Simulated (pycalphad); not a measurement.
An equivalent pycalphad script:

```python
from pycalphad import Database, equilibrium, calculate, variables as v
import numpy as np
db = Database('COST507.tdb')
comps = ['AL', 'W', 'VA']
phases = ['AL12W', 'AL2W', 'AL4W', 'AL5W', 'AL77W23', 'AL7W3', 'BCC_A2', 'FCC_A1', 'LIQUID']
eq = equilibrium(db, comps, phases, {v.X('W'): 0.0317, v.T: np.arange(1850, 499, -25), v.P: 101325, v.N: 1}, output=['HM', 'SM'])
```

CALPHAD calculation (pycalphad, COST 507 light-alloy database (1999)), 1 atm. The database dates from 1999; later assessments differ in places, in temperatures and in the compounds included. Amounts are mole fractions of atoms. Diffusion is slow at the low end, where real alloys seldom reach equilibrium.

Results at three of the temperatures:

```
T = 1775.00 K, P = 101325 Pa, N = 1 mol of atoms
G = -108336 J/mol, H = 54990 J/mol, S = 92.01 J/(mol K)  (SER reference)
chemical potentials (J/mol): Al -107881, W -122213
phase             fraction      x(Al)       x(W)
LIQUID              1.0000     0.9683     0.0317
```

```
T = 800.00 K, P = 101325 Pa, N = 1 mol of atoms
G = -32010 J/mol, H = 11812 J/mol, S = 54.78 J/(mol K)  (SER reference)
chemical potentials (J/mol): Al -30174, W -88105
phase             fraction      x(Al)       x(W)
FCC_A1              0.5886     0.9999   9.62e-05
AL12W               0.4114     0.9231     0.0769
```

```
T = 550.00 K, P = 101325 Pa, N = 1 mol of atoms
G = -19608 J/mol, H = 4571 J/mol, S = 43.96 J/(mol K)  (SER reference)
chemical potentials (J/mol): Al -17722, W -77220
phase             fraction      x(Al)       x(W)
FCC_A1              0.5879     1.0000   2.67e-06
AL12W               0.4121     0.9231     0.0769
```

Changes of the phase set, refined by bisection:

| T (K) | phases above | phases below |
|---|---|---|
| 1471.3 | LIQUID | AL4W + LIQUID |
| 1150 ± 1 | AL4W + LIQUID | AL5W + LIQUID |
| 969.5 | AL5W + LIQUID | AL12W + LIQUID |
| 933.5 | AL12W + LIQUID | AL12W + FCC_A1 |

Database names, with the compositions (at.%) that they take in these runs: AL4W: Al 80 W 20; AL5W: Al 83 W 17; AL12W: Al 92 W 8. FCC_A1 is fcc.
